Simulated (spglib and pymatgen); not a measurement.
**VP2O7: one structure**

Space group C2/c (No. 15); a = 15.5758 Å, b = 4.3274 Å, c = 9.8825 Å, α = γ = 90.00°, β = 127.49°

```
atom  site  symmetry       x       y       z
----  ----  --------  ------  ------  ------
V       4e         2  0.0000  0.7348  0.2500
P       8f         1  0.3289  0.0043  0.3438
O       4e         2  0.0000  0.1119  0.2500
O       8f         1  0.3696  0.1397  0.0111
O       8f         1  0.4072  0.1485  0.3229
O       8f         1  0.2406  0.2551  0.3064
```

**Question.** List the spots of the zero-order Laue zone for the beam along [112].

**Answer.** one of each Friedel pair, out to 0.69 1/Å (kinematic intensities, thin crystal, no double diffraction; above 0.5 % of the strongest):

```csv
hkl,g (1/Å),d (Å),I (%)
1 -1 0,0.245,4.084,20
1 1 -1,0.252,3.964,19
4 0 -2,0.263,3.798,100
3 -1 -1,0.302,3.317,12
3 1 -2,0.319,3.131,4.2
5 -1 -2,0.396,2.528,9.4
0 2 -1,0.479,2.086,8.9
2 -2 0,0.490,2.042,4.3
2 2 -2,0.505,1.982,12
7 -1 -3,0.507,1.973,20
8 0 -4,0.527,1.899,27
7 1 -4,0.532,1.881,1.3
9 -1 -4,0.626,1.598,5.7
6 2 -4,0.639,1.565,15
9 1 -5,0.652,1.534,2.3
8 -2 -3,0.691,1.447,2.1
```

The structure is the DFT-relaxed one (GGA, GGA+U or r2SCAN) of Materials Project entry mp-18942. Worked out with spglib and pymatgen to 0.01 Å.
